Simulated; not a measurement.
# S on Ni(111): change of the work function, part 3 of 3

Aim: the work function of Ni(111) at several coverages of S (fcc site), and the dipole that each adsorbate carries.

Plane-wave DFT, PBE, built-in PAW.

So far, work function, upper face (eV): step 2 (the clean slab) 5.07; step 3 (17 atoms, coverage 0.25 ML, cell 2x2) 5.31.

## 4. The covered slab, k-mesh 12×12×1, coverage 1 ML

System of this step: Ni4S (S/Ni(111)). The cell holds 5 atoms: 4 Ni and 1 S. Cell: a = 2.489 Å, b = 2.489 Å, c = 25.933 Å, α = 90.0°, β = 90.0°, γ = 60.0°. Vacuum lies along c.

Another coverage, to see how the dipoles act on each other as their distance changes.

input.yaml

```yaml
crystal:
  lattice:
    - [2.4890158698, 0.0, 0.0]
    - [1.2445079349, 2.1555509736, 0.0]
    - [0.0, 0.0, 25.9333669985]
  atoms:
    - { symbol: Ni, position: [0.0, 0.0, 0.3470432513], spin: 0.7 }
    - { symbol: Ni, position: [0.3333333333, 0.3333333333, 0.4254084303], spin: 0.72 }
    - { symbol: Ni, position: [0.6666666667, 0.6666666667, 0.5035129944], spin: 0.72 }
    - { symbol: Ni, position: [0.0, 0.0, 0.5808334195], spin: 0.7 }
    - { symbol: S, position: [0.3333333333, 0.3333333333, 0.6529567487] }
magnetization:
  spin_polarized: true
kpoints:
  mp_grid: { grid: [12, 12, 1] }
hamiltonian:
  xc: pbe
scf:
  occupations: { method: fermi_dirac, width: 0.1 }
  convergence: { dr2_threshold: 1.0e-08 }
efield:
  axis: 3
  dipole_correction: true
  ramp_position: 0.97
  ramp_width: 0.06
relax:
  f_tol: 0.02
  max_steps: 60
  constraints: [{ sites: [0, 1] }]
output:
  write_potential: true
  write_density: true
  volumetric_format: npy
```

Run with:

```
$ dft run input.yaml --threads 4 --pin off --max-ram 6144MiB --backend cpu --events-out ev --progress --plain --runs-dir out
```

Numbers of over 12 decimals in the logs are rounded to 6 here.

Log:

```text
[...]
Crystal: 5 atoms, lattice volume = 139.138 Å³
Basis set: ecut = 420 eV, 2601 PW (Γ), exchange–correlation on 36×36×360 points (8 copies of the dense FFT grid, shifted against one another)
Bands: 49, of which v1, the nominal top of the filled ones, is band 39 counted from 1 (38 counted from 0)
Symmetry: 6 space group operations
k-points: 19 of 144 (time reversal used)
[...]
Starting moments: Σ|m| = 2.84 μB on 4 of 5 sites
[...]
SCF iter   1: F=—  HF=-24255.043768 eV  |F-HF|=—  |Δ(HF+E_count)|=         —  Δρ=2.11e-2 (↑1.58e-2 ↓2.11e-2)  dr2=2.51e1  dr2_m=7.79e-2  M=2.699 μB ∫|m|=2.835 μB  β_m=1.00  ethr=3.10e-3  p=-0.000 e·Å  D=-3.11e-7 V/Å  ΔV_dip=0.00 eV  dr2_dipole=8.25e0  V_vac-E_F(+/−)=6.74/6.74 eV  ⟨swp⟩=11.7  Hψ=10083  notcnv=0  defer=30
[...]
SCF iter  20: F=-24259.514023 eV  HF=-24259.514023 eV  |F-HF|=3.64e-11  |Δ(HF+E_count)|=  2.07e-10  Δρ=2.84e-7 (↑8.95e-8 ↓2.84e-7)  dr2=1.59e-10  dr2_m=1.43e-11  M=2.189 μB ∫|m|=2.481 μB  ethr=5.20e-12  p=0.029 e·Å  D=3.77e-2 V/Å  ΔV_dip=-0.98 eV  dr2_dipole=1.53e-12  V_vac-E_F(+/−)=4.10/5.07 eV  ⟨swp⟩=6.7  Hψ=12206  notcnv=0
SCF 1 converged in 20 iterations: F = -24259.514023 eV  dr2 = 1.59e-10
[...]
relax step   1: F+E_penalty+E_count = -24259.51402313 eV  Δ(F+E_penalty+E_count) = +0.000e0 eV  max|allowed force component| = 8.022e-1 eV/Å  Δτ_max = 0.0000 Å  (20 SCF iters, accepted)
[...]
SCF iter  14: F=-24259.530023 eV  HF=-24259.530023 eV  |F-HF|=1.38e-9  |Δ(HF+E_count)|=   1.08e-9  Δρ=9.12e-7 (↑5.52e-7 ↓9.12e-7)  dr2=1.72e-9  dr2_m=4.60e-11  M=2.164 μB ∫|m|=2.453 μB  ethr=8.93e-12  p=0.029 e·Å  D=3.80e-2 V/Å  ΔV_dip=-0.99 eV  dr2_dipole=1.74e-12  V_vac-E_F(+/−)=4.09/5.07 eV  ⟨swp⟩=6.9  Hψ=11905  notcnv=0
SCF 2 converged in 14 iterations: F = -24259.530023 eV  dr2 = 1.72e-9
relax step   2: F+E_penalty+E_count = -24259.53002343 eV  Δ(F+E_penalty+E_count) = -1.600e-2 eV  max|allowed force component| = 6.124e-1 eV/Å  Δτ_max = 0.0268 Å  (14 SCF iters, accepted)
SCF iter   1: F=—  HF=-24259.563622 eV  |F-HF|=—  |Δ(HF+E_count)|=         —  Δρ=5.96e-3 (↑5.96e-3 ↓4.95e-3)  dr2=1.27e-1  dr2_m=1.64e-2  M=2.119 μB ∫|m|=2.404 μB  β_m=1.00  ethr=1.04e-3  p=0.029 e·Å  D=3.80e-2 V/Å  ΔV_dip=-0.99 eV  dr2_dipole=2.35e-3  V_vac-E_F(+/−)=4.05/5.03 eV  ⟨swp⟩=5.1  Hψ=4719  notcnv=0  defer=75
[...]
SCF iter  15: F=-24259.547936 eV  HF=-24259.547936 eV  |F-HF|=4.37e-9  |Δ(HF+E_count)|=   2.55e-9  Δρ=9.14e-7 (↑5.76e-7 ↓9.14e-7)  dr2=4.20e-9  dr2_m=1.48e-10  M=2.092 μB ∫|m|=2.368 μB  ethr=9.75e-12  p=0.030 e·Å  D=3.85e-2 V/Å  ΔV_dip=-1.00 eV  dr2_dipole=6.48e-10  V_vac-E_F(+/−)=4.08/5.07 eV  ⟨swp⟩=7.0  Hψ=12270  notcnv=0
SCF 3 converged in 15 iterations: F = -24259.547936 eV  dr2 = 4.20e-9
relax step   3: F+E_penalty+E_count = -24259.54793578 eV  Δ(F+E_penalty+E_count) = -1.791e-2 eV  max|allowed force component| = 2.762e-1 eV/Å  Δτ_max = 0.0685 Å  (15 SCF iters, accepted)
SCF iter   1: F=—  HF=-24259.554842 eV  |F-HF|=—  |Δ(HF+E_count)|=         —  Δρ=1.68e-3 (↑1.68e-3 ↓1.38e-3)  dr2=1.27e-2  dr2_m=4.24e-4  M=2.106 μB ∫|m|=2.384 μB  β_m=1.00  ethr=4.50e-4  p=0.030 e·Å  D=3.85e-2 V/Å  ΔV_dip=-1.00 eV  dr2_dipole=1.26e-3  V_vac-E_F(+/−)=4.09/5.09 eV  ⟨swp⟩=4.4  Hψ=4052  notcnv=0  defer=76
[...]
SCF iter  16: F=-24259.553171 eV  HF=-24259.553171 eV  |F-HF|=2.80e-10  |Δ(HF+E_count)|=  6.33e-10  Δρ=2.44e-7 (↑1.13e-7 ↓2.44e-7)  dr2=3.67e-10  dr2_m=1.07e-11  M=2.109 μB ∫|m|=2.389 μB  ethr=1.00e-12  p=0.030 e·Å  D=3.86e-2 V/Å  ΔV_dip=-1.00 eV  dr2_dipole=8.66e-11  V_vac-E_F(+/−)=4.07/5.07 eV  ⟨swp⟩=6.1  Hψ=10405  notcnv=0
SCF 4 converged in 16 iterations: F = -24259.553171 eV  dr2 = 3.67e-10
relax step   4: F+E_penalty+E_count = -24259.55317110 eV  Δ(F+E_penalty+E_count) = -5.235e-3 eV  max|allowed force component| = 1.870e-2 eV/Å  Δτ_max = 0.0441 Å  (16 SCF iters, accepted)
[...]
SCF converged after 16 iterations
Magnetization: 2.1086 μB (40.0543 up, 37.9457 down)
Absolute magnetization: 2.3910 μB (∫|ρ↑−ρ↓|, with the PAW one-centre terms)
[...]
Per-site moments (μB) at R_I (Å): [(0.738287, 1.026719), (0.735333, 1.023156), (0.633609, 1.023156), (0.110261, 0.940123), (0.00427083, 0.940123)]
Free energy (F): -24259.553171 eV
[...]
Internal energy: -24259.330498 eV  (E = F + TS)
E sigma→0 (E₀):  -24259.441834 eV
Entropy (-TS):   -0.222673 eV (-44.535 meV/atom)
Fermi energy:    4.220348 eV
Dipole field:    D = 0.038595 V/Å  (p = 0.029677 e·Å, saw-weighted, corrected)
Work function:   Φ+ = 4.0712 eV   Φ− = 5.0722 eV
[...]
--- Forces (eV/Å), atoms counted from 1 ---
  atom   1  Ni     0.00000000     0.00000000     0.14284882
  atom   2  Ni    -0.00000000    -0.00000000    -0.15019216
  atom   3  Ni     0.00000000    -0.00000000     0.01870353
  atom   4  Ni     0.00000000    -0.00000000    -0.01405203
  atom   5  S     -0.00000000     0.00000000     0.00269510
  max |Σ_I F_I| component: 3.26e-6 eV/Å
--- Band table (eV; the first three rows and the last of 38) ---
  k-point 0 ↑: bands = [... 35 lower, 2.9482, 2.9482, 3.2727, 3.2727, 3.5499, 3.5499, 4.0067, 7.2147, ... 6 higher]
  k-point 1 ↑: bands = [... 35 lower, 2.9383, 2.9384, 3.0333, 3.2776, 3.5538, 3.5788, 4.7533, 7.4103, ... 6 higher]
  k-point 2 ↑: bands = [... 35 lower, 2.6731, 2.9371, 3.0863, 3.2781, 3.5635, 4.1042, 5.4551, 5.8587, ... 6 higher]
  k-point 18 ↓: bands = [... 35 lower, 3.6316, 4.2186, 4.2557, 4.2709, 5.1189, 9.0750, 9.2015, 9.5504, ... 6 higher]
--- Relaxed structure (4 steps of the walk, 4 accepted, 0 SCFs on fresh bases) ---
  F+E_penalty+E_count = -24259.55317110 eV   max|allowed force component| = 1.870e-2 eV/Å
  atoms:
[...]
- { symbol: Ni, position: [0.333333, 0.333333, 0.4254084303] }
    - { symbol: Ni, position: [0.666667, 0.666667, 0.503365] }
[...]
- { symbol: S, position: [0.333333, 0.333333, 0.652271] }
```

It took 49 s on 4 threads of Arm Neoverse V1, shared host; peak memory 0.58 GiB; 3.1 min of CPU time.

Step by step:

```
step  energy less that of the first step (eV)  largest force component (eV/Å)
   1                                   0.0000                          0.8022
   2                                  -0.0160                          0.6124
   3                                  -0.0339                          0.2762
   4                                  -0.0391                          0.0187
```

The run keeps the 6 symmetry operations that it works with, so distortions that break them were not tested.

The atoms that moved most (Å):

```
atom     dx     dy      dz  length
 Ni4  0.000  0.000   0.084   0.084
  S5  0.000  0.000  -0.018   0.018
```

The relaxed structure:

```
Ni S
1.0
     2.48902    0.00000    0.00000
     1.24451    2.15555    0.00000
     0.00000    0.00000   25.93337
Ni S
4 1
Direct
  0.00000 0.00000 0.34704
  0.33333 0.33333 0.42541
  0.66667 0.66667 0.50337
  0.00000 0.00000 0.58406
  0.33333 0.33333 0.65227
```

Numbers from this step:

| Item | Value |
| --- | --- |
| energy at zero smearing | -24259.4418 eV |
| total moment | 2.109 μB |
| site moments | 0.7383, 0.7353, 0.6336, 0.1103, 0.004271 μB |
| work function, upper face | 4.071 eV |
| work function, lower face | 5.072 eV |
| dipole along the normal | 0.02968 e·Å |
| step between the vacuum levels | -1.001 eV |

Running mean over 2.032 Å of the planar mean; the ramp of the sawtooth is left out. Table of electron's electrostatic potential energy less the Fermi level by z:

z (Å), electron's electrostatic potential energy less the Fermi level (eV) and a bar from the least value:
```
        4        5.1 ##############################
        5        5.1 ##############################
        6        5.0 ##############################
        7        4.4 #############################
        8       -3.2 #################
        9      -10.1 ######
       10      -10.3 #####
       11      -10.4 #####
       12      -10.5 #####
       13      -10.3 #####
       14       -9.7 ######
       15      -11.0 ####
       16      -13.5 
       17      -10.0 ######
       18       -2.4 ##################
       19        3.7 ############################
       20        4.1 ############################
       21        4.1 ############################
       22        4.1 ############################
```

Site moment by atom:

```
atom  site moment (μB)
 Ni1             0.738
 Ni2             0.735
 Ni3             0.634
 Ni4             0.110
  S5             0.004
```

The relaxation took 4 steps and lowered the energy by 0.039 eV; the largest force on the free atoms ends at 0.019 eV/Å.

The covered face has 4.07 eV, -1.00 eV against the clean one; the bare back face has moved by -0.01 eV, a measure of how thin the slab is.

## 5. Work function against coverage

This step: plane-wave DFT, PBE, built-in PAW; work function against coverage.

The runs are now put side by side.

This step gave:

| Quantity | Value |
| --- | --- |
| work function of the clean face | 5.072 eV |
| largest change of the work function | -1.001 eV |

Work function of the covered face against coverage:

```
coverage (adsorbates/nm²)  work function of the covered face (eV)
                     0.00                                    5.07
                     4.66                                    5.31
                    18.64                                    4.07
```

The dipole per adsorbate comes from the change of the cell's dipole. Coverage, by row:

```
coverage (1/nm²)  coverage (ML)  work function (eV)  change (eV)  dipole per adsorbate, positive end outwards (debye)  mean height of the added atoms over the highest substrate atom (Å)
            4.66           0.25               5.309       0.2366                                                -0.14                                                               1.554
           18.64              1               4.071       -1.001                                                0.141                                                               1.769
```

## 6. Outcome

```
work function of the clean face                        : 5.07 eV
work function at 0.25 ML                               : 5.31 eV
work function at 1 ML                                  : 4.07 eV
dipole per adsorbate at 0.25 ML, positive end outwards : -0.14 D
```

**Reading.** S raises the work function of Ni(111) at the lowest coverage, by 0.24 eV: the adsorbate layer has its negative end outwards. The change reverses its sign between the lowest and the highest coverage, while the adsorbate's height goes from 1.6 to 1.8 Å. At the highest coverage the adsorbates are pressed to about 2.5 Å, closer than unbonded atoms of this kind usually come, so a real layer may not reach it. The slab has 4 layers, at the tabulated experimental lattice constant, one starting site was run, and quantum-size effects of a slab this thin can reach one or two tenths of an eV. The magnetic order is the one reached from the typed start; other orders were not compared.

[Logs are printed without paths, hosts, clocks, repeated set-up lines and the standing remarks that a program may print on its own settings, such as how far it seeks lower states.]

[Hosts, paths, dates, database ids (printed as entryN), source tags and the programs' standing remarks are cut or masked in the printed files.]

[Maps of the electrostatic potential energy from the program leave out the sawtooth potential of an applied field or a dipole correction, so their vacuum need not be flat; planar profiles and work functions include it.]
